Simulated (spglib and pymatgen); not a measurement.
Space group Fd-3m, origin choice 1 (No. 227); a = 10.4322 Å, b = 10.4322 Å, c = 10.4322 Å, α = 90.00°, β = 90.00°, γ = 90.00°

```
atom  site  symmetry       x       y       z
----  ----  --------  ------  ------  ------
Nd     16c      .-3m  0.1250  0.1250  0.1250
Pt     16d      .-3m  0.6250  0.6250  0.6250
O       8a      -43m  0.0000  0.0000  0.0000
O      48f      2.mm  0.0000  0.0000  0.2905
```

Question: Treat the ions as point charges Nd +3, Pt +4, O -2: what are the Madelung potentials and the lattice sum per formula unit?

Answer: Ewald energy -426.40 eV per Nd2Pt2O7 (-41141 kJ/mol). Potentials: Nd (16c) -30.88 V, Pt (16d) -43.06 V, O (8a) 21.81 V, O (48f) 23.28 V (zero of potential: the cell average). This is the point-charge term alone, without repulsion, polarisation or covalency.

Coordinates from mp-9765 of the Materials Project (computed, not measured). Analysis: spglib and pymatgen, 0.01 Å.
